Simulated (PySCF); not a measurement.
Gas-phase reaction: 6 H2SiNH → Si(NH2)4 + 3 Si + 2 H3SiNH2

Computed with PySCF and rigid-rotor harmonic-oscillator thermochemistry at 1 bar. † marks an energy on the PBE0/def2-TZVP geometry and frequencies; other levels use their own. MP2 freezes the core. Open shells (unrestricted): Si (multiplicity 3); the rest are closed-shell singlets. Spin-orbit splitting is ignored; it lowers the true energy and changes the entropy of Si. H2SiNH, Si(NH2)4, H3SiNH2: computed as isolated molecules; such fragments, hydroxides, amides, oligomers or adducts are transient or little studied in the gas. MP2 isn't extrapolated to the basis-set limit.

```json
[
 {"level": "HF/def2-TZVP†", "ΔH°(298 K), kJ": "[?]"},
 {"level": "MP2/def2-TZVPP†", "ΔH°(298 K), kJ": "-98"},
 {"level": "PBE/def2-TZVP†", "ΔH°(298 K), kJ": "-18"},
 {"level": "PBE0/def2-TZVP", "ΔH°(298 K), kJ": "-148"},
 {"level": "r2SCAN/def2-TZVP†", "ΔH°(298 K), kJ": "[?]"},
 {"level": "ωB97X-V/def2-TZVP†", "ΔH°(298 K), kJ": "[?]"}
]
```

### Question
What belongs in the gaps?

### Answer

- HF/def2-TZVP†, ΔH°(298 K), kJ: -507
- r2SCAN/def2-TZVP†, ΔH°(298 K), kJ: -78
- ωB97X-V/def2-TZVP†, ΔH°(298 K), kJ: -118
